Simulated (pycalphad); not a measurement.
# Phase fractions of Al-85.2W (at.%)

Source of the numbers: pycalphad with the COST 507 light-alloy database (1999); pressure 1 atm. No gas phase is included, though pure Al would boil below 3050 K. The database dates from 1999; later assessments differ in places, in temperatures and in the compounds included. Amounts are mole fractions of atoms. Kinetics are ignored, which matters at the lower temperatures.

```csv
T (K),BCC_A2,LIQUID,AL2W,AL4W
3050,0.800,0.200,-,-
2950,0.814,0.186,-,-
2850,0.826,0.174,-,-
2750,0.837,0.163,-,-
2650,0.846,0.154,-,-
2550,0.855,0.145,-,-
2450,0.864,0.136,-,-
2350,0.873,0.127,-,-
2250,0.883,0.117,-,-
2150,0.893,0.107,-,-
2050,0.906,0.094,-,-
1950,0.921,0.079,-,-
1850,0.926,-,0.074,-
1750,0.949,-,0.051,-
1650,0.985,-,0.015,-
1550,1.000,-,-,-
1450,0.985,-,-,0.015
1350,0.963,-,-,0.037
1250,0.943,-,-,0.057
1150,0.926,-,-,0.074
1050,0.910,-,-,0.090
950,0.895,-,-,0.105
850,0.882,-,-,0.118
750,0.869,-,-,0.131
650,0.856,-,-,0.144
550,0.845,-,-,0.155
```

Database names, with the compositions (at.%) that they take in these runs: AL2W: Al 67 W 33; AL4W: Al 80 W 20. BCC_A2 is bcc.
